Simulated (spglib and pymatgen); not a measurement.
## RbAs₄H₃O₁₂: a form to analyse

```cif
data_H3As4O12Rb
_chemical_formula_sum 'Rb1 H3 As4 O12'
_space_group_name_H-M_alt 'P1'
_space_group_IT_number 1
_space_group_name_Hall 'P 1'
_cell_length_a 5.18406
_cell_length_b 7.03726
_cell_length_c 7.80163
_cell_angle_alpha 116.456
_cell_angle_beta 94.977
_cell_angle_gamma 95.320
loop_
_atom_site_label
_atom_site_type_symbol
_atom_site_symmetry_multiplicity
_atom_site_Wyckoff_symbol
_atom_site_fract_x
_atom_site_fract_y
_atom_site_fract_z
_atom_site_occupancy
Rb1 Rb 1 a 0.00180 0.00410 0.99900 1
H1 H 1 a 0.49130 0.05380 0.70450 1
H2 H 1 a 0.50490 0.94410 0.29460 1
H3 H 1 a 0.98040 0.52150 0.01800 1
As1 As 1 a 0.84300 0.63680 0.31870 1
As2 As 1 a 0.15100 0.36150 0.69020 1
As3 As 1 a 0.39970 0.68940 0.56830 1
As4 As 1 a 0.59630 0.30780 0.43530 1
O1 O 1 a 0.89230 0.65260 0.11380 1
O2 O 1 a 0.09570 0.35090 0.89170 1
O3 O 1 a 0.77310 0.37190 0.26160 1
O4 O 1 a 0.22470 0.62560 0.73820 1
O5 O 1 a 0.57970 0.76540 0.39380 1
O6 O 1 a 0.41780 0.23600 0.60810 1
O7 O 1 a 0.31030 0.41500 0.37860 1
O8 O 1 a 0.69040 0.58560 0.62100 1
O9 O 1 a 0.10950 0.78020 0.49040 1
O10 O 1 a 0.88990 0.21990 0.50900 1
O11 O 1 a 0.49990 0.95050 0.75700 1
O12 O 1 a 0.49550 0.04850 0.24350 1
```

**Question.** Which lines does a powder of this crystal give with neutron radiation (λ = 1.5401 Å)?

**Answer.** Simulated powder pattern, neutron, λ = 1.5401 Å (kinematic, ideal powder, no thermal factors, coherent scattering alone; the 30 strongest lines at most, above 1 %, up to 2θ = 90°):

| 2θ (°) | I/Imax (%) | hkl |
|---|---|---|
| 12.79 | 100 | (001) |
| 14.11 | 34 | (0 -1 1) |
| 14.20 | 32 | (010) |
| 23.06 | 51 | (101) |
| 25.39 | 30 | (0 -2 1) |
| 26.54 | 24 | (-1 1 1) |
| 27.94 | 24 | (1 1 -2) |
| 38.84 | 20 | (-2 1 1) |
| 39.12 | 19 | (0 -3 1) |
| 39.91 | 50 | (1 2 -3) |
| 40.70 | 17 | (1 -1 3) |
| 41.74 | 30 | (2 -2 1) |
| 43.52 | 21 | (030) |
| 49.21 | 15 | (1 2 -4) |
| 57.54 | 44 | (131) |
| 57.91 | 20 | (3 -2 1) |
| 61.43 | 15 | (3 -2 2) |
| 65.33 | 26 | (2 -4 0) |
| 66.77 | 19 | (0 -4 5) |
| 66.80 | 16 | (-1 4 1) |
| 67.51 | 17 | (2 4 -2) |
| 67.53 | 18 | (-1 0 5) |
| 70.31 | 20 | (2 4 -1) |
| 70.66 | 18 | (2 3 -5)+(3 -3 3) |
| 75.48 | 17 | (-4 0 2) |
| 75.65 | 16 | (4 -1 1) |
| 75.75 | 15 | (2 -5 1) |
| 80.64 | 23 | (1 -4 6)+(4 -2 2) |
| 82.27 | 21 | (1 -1 6) |
| 83.17 | 16 | (-1 0 6) |

The structure is the DFT-relaxed one (GGA, GGA+U or r2SCAN) of Materials Project entry mp-1219627. By spglib and pymatgen, symprec 0.01 Å.
